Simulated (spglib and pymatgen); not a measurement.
**ZnSiAs₂: a form to analyse**

```yaml
crystal:
  lattice:
    - [-2.80348, 2.80348, 5.46934]
    - [2.80348, -2.80348, 5.46934]
    - [2.80348, 2.80348, -5.46934]
  atoms:
    - { symbol: Zn, position: [0.00000, 0.00000, 0.00000] }
    - { symbol: Zn, position: [0.75000, 0.25000, 0.50000] }
    - { symbol: Si, position: [0.50000, 0.50000, 0.00000] }
    - { symbol: Si, position: [0.25000, 0.75000, 0.50000] }
    - { symbol: As, position: [0.87500, 0.86221, 0.48721] }
    - { symbol: As, position: [0.13779, 0.62500, 0.01279] }
    - { symbol: As, position: [0.37500, 0.38779, 0.51279] }
    - { symbol: As, position: [0.61221, 0.12500, 0.98721] }
```

Problem. Give the reciprocal lattice vectors (with 2π) and the volume of the Brillouin zone.

Solution. rows in 1/Å:
```
0.0000  1.1206  0.5744
1.1206  0.0000  0.5744
1.1206  1.1206  0.0000
```

Zone volume 1.443 Å⁻³.

Problem. How many irreducible k-points remain of a Γ-centred 6×6×6 mesh, with time reversal?

Solution. 30 of 216.

Problem. Which high-symmetry points and path would a band plot use?

Solution. One answer among several that fit: the path of Hinuma et al. (seekpath, lattice type tI2): Γ–X, X–P, P–N, N–Γ, Γ–M, M–S, S_0–Γ, X–R, G–M.

```
point       k1      k2       k3
-----  -------  ------  -------
Γ       0.0000  0.0000   0.0000
X       0.0000  0.0000   0.5000
P       0.2500  0.2500   0.2500
N       0.0000  0.5000   0.0000
M       0.5000  0.5000  -0.5000
S       0.3157  0.6843  -0.3157
S_0    -0.3157  0.3157   0.3157
R      -0.1314  0.1314   0.5000
G       0.5000  0.5000  -0.1314
```

Coordinates from mp-3595 of the Materials Project (computed, not measured). Analysis: spglib and pymatgen, 0.01 Å.
